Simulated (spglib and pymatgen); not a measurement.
```
CELL_PARAMETERS angstrom
      6.07036    -4.18771     0.00000
      6.07036     4.18771     0.00000
     -3.14367     0.00000     6.65665
ATOMIC_POSITIONS crystal
  Li 0.88270 0.88270 0.51970
  Li 0.11470 0.52210 0.88890
  Li 0.52210 0.11470 0.88890
  Li 0.11740 0.11740 0.46000
  Ga 0.30160 0.81600 0.71030
  Ga 0.81600 0.30160 0.71030
  Ga 0.29600 0.29600 0.18660
  Ga 0.70070 0.18950 0.29470
  Ga 0.18950 0.70070 0.29470
  Ga 0.70230 0.70230 0.81700
  Ga 0.51050 0.82530 0.48670
  Ga 0.82530 0.51050 0.48670
  Ga 0.51250 0.51250 0.17140
  Ga 0.49410 0.17450 0.50980
  Ga 0.17450 0.49410 0.50980
  Ga 0.48990 0.48990 0.82550
  Ga 0.92080 0.92080 0.07680
  Ga 0.08120 0.08120 0.92590
```

Problem. Convert this structure to an XYZ file.

Solution. 
```xyz
18
Lattice="6.0704 -4.1877 0.0000 6.0704 4.1877 0.0000 -3.1437 0.0000 6.6567" Properties=species:S:1:pos:R:3 pbc="T T T"
Li     9.0828     0.0000     3.4595
Li     1.0712     1.7061     5.9171
Li     1.0712    -1.7061     5.9171
Li    -0.0208     0.0000     3.0621
Ga     4.5513     2.1542     4.7282
Ga     4.5513    -2.1542     4.7282
Ga     3.0070     0.0000     1.2421
Ga     4.4774    -2.1408     1.9617
Ga     4.4774     2.1408     1.9617
Ga     5.9580     0.0000     5.4385
Ga     6.5788     1.3183     3.2398
Ga     6.5788    -1.3183     3.2398
Ga     5.6833     0.0000     1.1410
Ga     2.4560    -1.3384     3.3936
Ga     2.4560     1.3384     3.3936
Ga     3.3526     0.0000     5.4951
Ga    10.9377     0.0000     0.5112
Ga    -1.9249     0.0000     6.1634
```

Structure: Materials Project mp-1222769, relaxed with DFT. Analysis: spglib and pymatgen, 0.01 Å.
